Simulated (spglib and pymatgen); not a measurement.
**ErBi2IO4 in P4/mmm**

```cif
data_Bi2ErIO4
_chemical_formula_sum 'Er1 Bi2 I1 O4'
_space_group_name_H-M_alt 'P4/mmm'
_space_group_IT_number 123
_space_group_name_Hall '-P 4 2'
_cell_length_a 3.93357
_cell_length_b 3.93357
_cell_length_c 9.70909
_cell_angle_alpha 90.000
_cell_angle_beta 90.000
_cell_angle_gamma 90.000
loop_
_atom_site_label
_atom_site_type_symbol
_atom_site_symmetry_multiplicity
_atom_site_Wyckoff_symbol
_atom_site_fract_x
_atom_site_fract_y
_atom_site_fract_z
_atom_site_occupancy
Er1 Er 1 a 0.00000 0.00000 0.00000 1
Bi1 Bi 2 h 0.50000 0.50000 0.25532 1
I1 I 1 b 0.00000 0.00000 0.50000 1
O1 O 4 i 0.00000 0.50000 0.14021 1
```

Do the factor-group analysis of the Γ-point phonons.

Point group 4/mmm, 8 atoms in the primitive cell, 24 modes. Γ = 2A1g + B1g + 3Eg + 4A2u + B2u + 5Eu. Acoustic: A2u + Eu. IR active: 3A2u + 4Eu. Raman active: 2A1g + B1g + 3Eg. Silent: B2u. (Labels as in phonopy's character tables, standard setting.)

Coordinates from mp-551250 of the Materials Project (computed, not measured). Worked out with spglib and pymatgen to 0.01 Å.
